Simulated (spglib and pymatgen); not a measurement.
```cif
data_Cu2Ga6Zr4
_chemical_formula_sum 'Zr4 Ga6 Cu2'
_space_group_name_H-M_alt 'Cm'
_space_group_IT_number 8
_space_group_name_Hall 'C -2y'
_cell_length_a 9.90685
_cell_length_b 4.12678
_cell_length_c 6.58627
_cell_angle_alpha 90.000
_cell_angle_beta 131.495
_cell_angle_gamma 90.000
loop_
_atom_site_label
_atom_site_type_symbol
_atom_site_symmetry_multiplicity
_atom_site_Wyckoff_symbol
_atom_site_fract_x
_atom_site_fract_y
_atom_site_fract_z
_atom_site_occupancy
Zr1 Zr 2 a 0.45967 0.00000 0.20254 1
Zr2 Zr 2 a 0.04371 0.50000 0.79097 1
Ga1 Ga 2 a 0.14974 0.00000 0.61579 1
Ga2 Ga 2 a 0.17376 0.00000 0.20720 1
Ga3 Ga 2 a 0.33966 0.50000 0.79526 1
Cu1 Cu 2 a 0.33345 0.50000 0.38824 1
```

Do the factor-group analysis of the Γ-point phonons.

Point group m, 6 atoms in the primitive cell, 18 modes. Γ = 12A' + 6A''. Acoustic: 2A' + A''. IR active: 10A' + 5A''. Raman active: 10A' + 5A''. Silent: none. (Labels as in phonopy's character tables, standard setting.)

Coordinates from mp-1215639 of the Materials Project (computed, not measured). By spglib and pymatgen, symprec 0.01 Å.
